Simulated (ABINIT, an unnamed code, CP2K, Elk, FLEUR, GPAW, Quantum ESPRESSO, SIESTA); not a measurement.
# BaZnAsF (P1, 8 atoms in the cell) computed with different codes at matched settings

Self-consistent single point.

```
BaZnAsF
1.0
    4.29923     0.00000     0.00000
    0.00000     4.29923     0.00000
    0.00000     0.00000     9.62169
Ba Zn As F
2 2 2 2
Direct
  0.99352   0.54208   0.82651
  0.51536   0.98073   0.17598
  0.51502   0.51860   0.48897
  0.00976   0.99121   0.50975
  0.01022   0.48265   0.34159
  0.45159   0.99239   0.65508
  0.48202   0.51143   0.99922
  0.02251   0.98091   0.00290
```

All programs got the same cell, k-point mesh and kind of occupations (in the unnamed code's words: kpoints.mp_grid.grid = 3 3 2; scf.occupations.method = fermi_dirac; scf.occupations.width = 0.0007 Ry); potentials, basis and cutoffs are each program's usual ones.

| code | model | pressure (GPa) | largest force (eV/Å) | gap on the mesh (eV) | k-points | cutoff |
|---|---|---|---|---|---|---|
| unnamed code | LDA (PW92), PAW files made with PBE | -5.78 | 1.135 | 0.283 | 10 | 30.9 Ry |
| Elk | LDA (PW92), all-electron FP-LAPW, Elk's shipped species files, default APW+lo basis | – | – | 0.277 | 18 | rgkmax 7 |
| FLEUR | LDA (Perdew-Zunger), all-electron FLAPW (FLEUR), scalar-relativistic valence | – | 1.150 | 0.286 | 10 | Kmax 3.9 1/bohr |
| GPAW | LDA (Perdew-Wang 92), GPAW PAW datasets LDA (gpaw-data 1.0.1) | – | 1.114 | 0.281 | 10 | 900 eV |
| Quantum ESPRESSO | LDA (PZ), GBRV 1.5 ultrasoft (LDA) pseudopotentials | -5.29 | 1.095 | 0.276 | 10 | 50 Ry |
| ABINIT | LDA (PW92), PAW (JTH v2.0 LDA PAW) | -5.33 | 1.106 | 0.283 | 10 | 816 eV |
| CP2K | LDA (Pade form), GPW, DZVP-MOLOPT-SR-GTH basis, GTH-PADE potentials (GTH_POTENTIALS) | -4.48 | – | 0.339 | 10 | grid 600 Ry |
| SIESTA | LDA PW92, numerical atomic orbitals TZP, PseudoDojo LDA standard norm-conserving potentials (rewritten from UPF to PSML) | -6.22 | 1.292 | 0.584 | 11 | grid 300 Ry |

Size of the force on each atom (eV/Å): Sizes of forces hide their directions.

| code | Ba1 | Ba2 | Zn3 | Zn4 | As5 | As6 | F7 | F8 |
|---|---|---|---|---|---|---|---|---|
| unnamed code | 1.135 | 1.108 | 0.411 | 1.008 | 0.540 | 0.891 | 0.292 | 0.375 |
| FLEUR | 1.150 | 1.124 | 0.417 | 1.038 | 0.542 | 0.911 | 0.302 | 0.390 |
| GPAW | 1.114 | 1.065 | 0.414 | 1.009 | 0.582 | 0.916 | 0.310 | 0.417 |
| Quantum ESPRESSO | 1.095 | 1.050 | 0.420 | 1.041 | 0.524 | 0.922 | 0.306 | 0.411 |
| ABINIT | 1.106 | 1.053 | 0.411 | 0.997 | 0.580 | 0.910 | 0.312 | 0.425 |
| SIESTA | 1.176 | 0.864 | 0.479 | 1.206 | 0.415 | 1.292 | 0.356 | 0.540 |

A dash marks a value that a program does not give, or that is left out as unsure.

Gaps are read on the mesh.

The spread over the programs that give each value: pressure within 1.74 GPa; largest force within 0.197 eV/Å; gap on the mesh within 0.308 eV.

The starting cell comes from a database of computed structures (which also holds hypothetical and non-ambient phases and stackings), without a prior relaxation at this level. Its atoms were displaced at random from the sites of space group no. 129. On the unnamed code's run: In the base run, with a pressure of about -6 GPa the cell is away from its equilibrium volume at this level. In the base run, forces exceed 1 eV/Å.

### Question
Why do the programs differ, and what cannot be compared?

### Answer
Differences of this kind can come from the potentials, where these differ, and from what each basis and cutoff leave unconverged. The valence holds different numbers of electrons (unnamed code 88, FLEUR 88, GPAW 68, Quantum ESPRESSO 84, ABINIT 88, CP2K 68, SIESTA 104). The zero of total energies and Fermi levels follows the potentials and each program's conventions, so they are not compared here. CP2K and SIESTA use small atom-centred bases, whose incompleteness enters pressures, forces and empty levels differently from a plane-wave cutoff. Elk and FLEUR treat all electrons, but the usual bases taken here (sphere radii, linearisation, local orbitals, empty states) were not tested for convergence, so the values are no reference for the others. The unnamed code's pressure is given at a fixed set of plane waves, as the other plane-wave codes print theirs; with its correction for the finite basis it is -5.63 GPa. The unnamed code's smearing width was typed in Ry to four decimals, so it matches the others to a few per cent. The pressure of GPAW is left out: its cutoff lies under the one at which its stress was checked. The same LDA comes in different parametrisations, which differ slightly. The programs reduce the same mesh by symmetry to different extents, which changes the work and not the result. In the gap, SIESTA (by 0.303) lies more than 0.12 eV from the median of the plane-wave programs. In the force vectors, the unnamed code (by 0.099), FLEUR (by 0.098) and SIESTA (by 0.425) lie more than 0.08 eV/Å from the median of the plane-wave programs.

The shared mesh is coarse (it stands for a supercell whose shortest vector is 13 Å), so the values are not converged in it.

Keys are those of the unnamed code.
